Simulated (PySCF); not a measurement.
Gas-phase reaction: C₄H₈ (trans-2-butene) + 4 HCHO (formaldehyde) ⇌ 4 CH₃CHO (ethanal)

Computed with PySCF and rigid-rotor harmonic-oscillator thermochemistry at 1 bar. Table values come from the NASA 1993 polynomials. † marks an energy on the PBE0/def2-TZVP geometry and frequencies; other levels use their own. MP2 and CCSD(T) freeze the core. All species are closed-shell singlets. MP2 isn't extrapolated to the basis-set limit; its ΔH°(298 K) is -216.3 kJ in def2-SVP and -217.3 kJ in def2-TZVPP. CCSD(T) isn't extrapolated to the basis-set limit. The harmonic model lacks anharmonicity and excited electronic states, which grow with temperature; levels with a mode under 35 cm⁻¹ are left out. Internal rotation in C₄H₈ (trans-2-butene), CH₃CHO (ethanal) is treated as a harmonic vibration of one conformer, which makes the entropy rough. The table's entry may be an old estimate for C₄H₈ (trans-2-butene) (not checked at source).

log10 K (1 bar standard state):

```json
[
 {"T (K)": "600", "table": "13.0", "CCSD(T)/def2-SVP†": "11.5", "HF/def2-TZVP†": "11.6", "M06-2X/def2-TZVP†": "13.3", "MP2/def2-TZVPP†": "12.8", "PBE/def2-SVP": "15.1"},
 {"T (K)": "800", "table": "8.3", "CCSD(T)/def2-SVP†": "7.1", "HF/def2-TZVP†": "7.2", "M06-2X/def2-TZVP†": "8.5", "MP2/def2-TZVPP†": "8.1", "PBE/def2-SVP": "9.9"},
 {"T (K)": "1200", "table": "3.6", "CCSD(T)/def2-SVP†": "2.9", "HF/def2-TZVP†": "2.9", "M06-2X/def2-TZVP†": "3.8", "MP2/def2-TZVPP†": "3.5", "PBE/def2-SVP": "4.8"},
 {"T (K)": "1600", "table": "1.2", "CCSD(T)/def2-SVP†": "0.8", "HF/def2-TZVP†": "0.8", "M06-2X/def2-TZVP†": "1.5", "MP2/def2-TZVPP†": "1.3", "PBE/def2-SVP": "2.3"},
 {"T (K)": "1800", "table": "0.5", "CCSD(T)/def2-SVP†": "0.1", "HF/def2-TZVP†": "0.2", "M06-2X/def2-TZVP†": "0.7", "MP2/def2-TZVPP†": "0.6", "PBE/def2-SVP": "1.4"}
]
```
Ten kJ in ΔG° is worth 0.87 decades in K at 600 K and 0.29 at 1800 K.
